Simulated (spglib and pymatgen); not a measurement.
Space group Pnma (No. 62); a = 14.8105 Å, b = 10.0665 Å, c = 9.3475 Å, α = 90.00°, β = 90.00°, γ = 90.00°

| atom | site | symmetry | x | y | z |
|---|---|---|---|---|---|
| Rb | 8d | 1 | 0.1729 | 0.0032 | 0.9410 |
| Pr | 4c | .m. | 0.0058 | 0.2500 | 0.4215 |
| I | 4c | .m. | 0.1799 | 0.2500 | 0.6243 |
| I | 8d | 1 | 0.0744 | 0.5455 | 0.3321 |
| I | 4c | .m. | 0.0093 | 0.2500 | 0.0746 |
| I | 4c | .m. | 0.2960 | 0.2500 | 0.1578 |

Task: Generate every atomic position in the conventional cell.

Result: 32 atoms, in fractional coordinates:

| atom | x | y | z |
|---|---|---|---|
| Rb | 0.1729 | 0.0032 | 0.9410 |
| Rb | 0.1729 | 0.4968 | 0.9410 |
| Rb | 0.3271 | 0.5032 | 0.4410 |
| Rb | 0.3271 | 0.9968 | 0.4410 |
| Rb | 0.6729 | 0.0032 | 0.5590 |
| Rb | 0.6729 | 0.4968 | 0.5590 |
| Rb | 0.8271 | 0.5032 | 0.0590 |
| Rb | 0.8271 | 0.9968 | 0.0590 |
| Pr | 0.0058 | 0.2500 | 0.4215 |
| Pr | 0.4942 | 0.7500 | 0.9215 |
| Pr | 0.5058 | 0.2500 | 0.0785 |
| Pr | 0.9942 | 0.7500 | 0.5785 |
| I | 0.1799 | 0.2500 | 0.6243 |
| I | 0.3201 | 0.7500 | 0.1243 |
| I | 0.6799 | 0.2500 | 0.8757 |
| I | 0.8201 | 0.7500 | 0.3757 |
| I | 0.0744 | 0.5455 | 0.3321 |
| I | 0.0744 | 0.9545 | 0.3321 |
| I | 0.4256 | 0.0455 | 0.8321 |
| I | 0.4256 | 0.4545 | 0.8321 |
| I | 0.5744 | 0.5455 | 0.1679 |
| I | 0.5744 | 0.9545 | 0.1679 |
| I | 0.9256 | 0.0455 | 0.6679 |
| I | 0.9256 | 0.4545 | 0.6679 |
| I | 0.0093 | 0.2500 | 0.0746 |
| I | 0.4907 | 0.7500 | 0.5746 |
| I | 0.5093 | 0.2500 | 0.4254 |
| I | 0.9907 | 0.7500 | 0.9254 |
| I | 0.2040 | 0.7500 | 0.6578 |
| I | 0.2960 | 0.2500 | 0.1578 |
| I | 0.7040 | 0.7500 | 0.8422 |
| I | 0.7960 | 0.2500 | 0.3422 |

The structure is the DFT-relaxed one (GGA, GGA+U or r2SCAN) of Materials Project entry mp-1209562. By spglib and pymatgen, symprec 0.01 Å.
